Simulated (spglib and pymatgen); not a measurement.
# Tl₂Pd₃Se₂: a form to analyse

```yaml
crystal:
  lattice:
    - [2.92996, 1.69162, 5.02699]
    - [-2.92996, 1.69162, 5.02699]
    - [0.00000, -3.38323, 5.02699]
  atoms:
    - { symbol: Tl, position: [0.00000, 0.00000, 0.00000] }
    - { symbol: Tl, position: [0.50000, 0.50000, 0.50000] }
    - { symbol: Pd, position: [0.50000, 0.50000, 0.00000] }
    - { symbol: Pd, position: [0.00000, 0.50000, 0.50000] }
    - { symbol: Pd, position: [0.50000, 0.00000, 0.50000] }
    - { symbol: Se, position: [0.21481, 0.21481, 0.21481] }
    - { symbol: Se, position: [0.78519, 0.78519, 0.78519] }
```

Problem. Give it as an XYZ file.

Solution. 
```xyz
7
Lattice="2.9300 1.6916 5.0270 -2.9300 1.6916 5.0270 0.0000 -3.3832 5.0270" Properties=species:S:1:pos:R:3 pbc="T T T"
Tl     2.9300     1.6916     5.0270
Tl     0.0000     0.0000     7.5405
Pd     0.0000     1.6916     5.0270
Pd     1.4650     0.8458    10.0540
Pd    -1.4650     0.8458    10.0540
Se     0.0000     0.0000     3.2395
Se     0.0000     0.0000    11.8414
```

The structure is the DFT-relaxed one (GGA, GGA+U or r2SCAN) of Materials Project entry mp-1077903. (spglib and pymatgen; tolerance 0.01 Å.)
